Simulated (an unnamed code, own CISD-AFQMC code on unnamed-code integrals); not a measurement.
C2H5NO, SMILES `[H]/N=C/CO` (N–C–C–O torsion 0°, C–C–O–H torsion 0°) (charge 0, multiplicity 1).

Z-matrix (Å, degrees):
```
C
N 1 1.2645
H 2 1.0172 1 113.06
H 1 1.0949 2 124.35 3 -0.01
C 1 1.4990 4 116.40 2 179.96
H 5 1.0997 1 108.28 4 57.46
H 5 1.0997 6 106.31 1 116.17
O 5 1.4009 6 110.56 7 120.03
H 8 0.9722 5 105.94 6 121.27
```
Charge 0, spin multiplicity 1.

Frozen-core correlation energies in cc-pVDZ at a geometry from B3LYP-D3(BJ)/def2-TZVP, on an HF energy of -207.94625 Ha (<S^2> = 0.00). Wave-function levels are from the unnamed code, the walk from an own CISD-AFQMC code on the unnamed code integrals (time step 0.005/Ha, trial state from CCSD amplitudes, largest double 0.07).

```json
[
 {"level": "MP2", "correlation energy (mHa)": "-623.5"},
 {"level": "CCSD", "correlation energy (mHa)": "-659.0"},
 {"level": "CCSD(T)", "correlation energy (mHa)": "-678.9"}
]
```

**Question.** What correlation energy does phaseless AFQMC give, and where does it lie among these levels?

**Answer.** -680.8 ± 0.4 mHa (one standard error). AFQMC minus each level: MP2 -57.2 mHa, CCSD -21.8 mHa, CCSD(T) -1.9 mHa.
